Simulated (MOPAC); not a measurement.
Job for MOPAC: PM6 on NaH, a point of a bond scan (R = 1.694 Å).

```
PM6 1SCF PRECISE CHARGE=0 THREADS=1
HNa

Na    -0.00000000 1    -0.00000000 1    -0.15682912 1
H      0.00000000 1     0.00000000 1     1.53692536 1
```

It printed:

```
*******************************************************************************
 **                                                                           **
 **                              MOPAC v23.2.5                                **
 **                                                                           **
 *******************************************************************************
 ** MOPAC's Digital Object Identifier: https://doi.org/10.5281/zenodo.6511958 **
 **                                                                           **
 ** Please cite the open-source release paper for use of this MOPAC version:  **
 ** J. E. Moussa and J. J. P. Stewart (2026)                                  **
 ** MOPAC: An open-source semiempirical molecular orbital program             **
 ** J. Open Source Softw., 11(119), 8025, https://doi.org/10.21105/joss.08025 **
 *******************************************************************************

                              PM6 CALCULATION RESULTS

 *******************************************************************************
 *  PM6        - The PM6 Hamiltonian to be used
 *
 *
 *
 *                 CHARGE ON SYSTEM = 0
 *
 *
 *
 *  PRECISE    - TIGHTER CRITERIA TO BE USED
 *  1SCF       - DO 1 SCF AND THEN STOP
 *  THREADS=1  - MULTI-THREADING NOT USED
 *  T=         - A TIME OF 172800.0 SECONDS REQUESTED
 *  DUMP=N     - RESTART FILE WRITTEN EVERY 7200.0 SECONDS REQUESTED
 *******************************************************************************
PM6 1SCF PRECISE CHARGE=0 THREADS=1
 HNa

   ATOM   CHEMICAL          X               Y               Z
  NUMBER   SYMBOL      (ANGSTROMS)     (ANGSTROMS)     (ANGSTROMS)

     1      Na         -0.00000000  *  -0.00000000  *  -0.15682912  *
     2       H          0.00000000  *   0.00000000  *   1.53692536  *



          CARTESIAN COORDINATES

    NO.       ATOM           X           Y           Z

     1        Na         -0.0000     -0.0000     -0.1568
     2         H          0.0000      0.0000      1.5369

 General Reference for PM6:
 "Optimization of Parameters for Semiempirical Methods V: Modification of NDDO Approximations
 and Application to 70 Elements", J. J. P. Stewart, J. Mol. Mod., 13, 1173-1213 (2007)
 URL: https://link.springer.com/article/10.1007/s00894-007-0233-4

           Empirical Formula: H Na  =     2 atoms



      MOLECULAR POINT GROUP   :   C*v


      RHF CALCULATION, NO. OF DOUBLY OCCUPIED LEVELS = 1


 -------------------------------------------------------------------------------
 PM6 1SCF PRECISE CHARGE=0 THREADS=1
 HNa



     1SCF WAS SPECIFIED, SO BFGS WAS NOT USED
     SCF FIELD WAS ACHIEVED


                              PM6 CALCULATION
                                                       MOPAC v23.2.5 Linux




          FINAL HEAT OF FORMATION =         46.91624 KCAL/MOL =     196.29755 KJ/MOL


          COSMO AREA              =         90.21 SQUARE ANGSTROMS
          COSMO VOLUME            =         79.94 CUBIC ANGSTROMS

          IONIZATION POTENTIAL    =          6.640370 EV
          HOMO LUMO ENERGIES (EV) =         -6.640  1.181
          NO. OF FILLED LEVELS    =          1
          MOLECULAR WEIGHT        =         23.9977         POINT GROUP:  C*v

          MOLECULAR DIMENSIONS (Angstroms)

            Atom       Atom       Distance
            H     2   Na     1     1.69375
            H     2   Na     1     0.00000
           Na     1    H     2     0.00000


          SCF CALCULATIONS        =          1





   ATOM   CHEMICAL          X               Y               Z
  NUMBER   SYMBOL      (ANGSTROMS)     (ANGSTROMS)     (ANGSTROMS)

     1      Na         -0.00000000  *  -0.00000000  *  -0.15682912  *
     2       H          0.00000000  *   0.00000000  *   1.53692536  *

                             CARTESIAN COORDINATES

   1   Na       -0.000000000    -0.000000000    -0.156829120
   2    H        0.000000000     0.000000000     1.536925360


           Empirical Formula: H Na  =     2 atoms



      MOLECULAR POINT GROUP   :   C*v


                  EIGENVALUES
  -6.64037   1.18070   5.71825   6.54541   6.54541


              NET ATOMIC CHARGES AND DIPOLE CONTRIBUTIONS

  ATOM NO.   TYPE          CHARGE      No. of ELECS.   s-Pop       p-Pop
    1         Na           0.216466        0.7835     0.56101     0.22253
    2          H          -0.216466        1.2165     1.21647
 DIPOLE           X         Y         Z       TOTAL
 POINT-CHG.     0.000     0.000    -1.761     1.761
 HYBRID         0.000     0.000    -4.046     4.046
 SUM            0.000     0.000    -5.807     5.807


          ATOMIC ORBITAL ELECTRON POPULATIONS

     Atom    s        px        py        pz
    1 Na   0.56101   0.00000   0.00000   0.22253
    2  H   1.21647

 **********************
 *                    *
 * JOB ENDED NORMALLY *
 *                    *
 **********************




 == MOPAC DONE ==
```

The run finished.

Cost: very roughly 0.020 core-seconds.
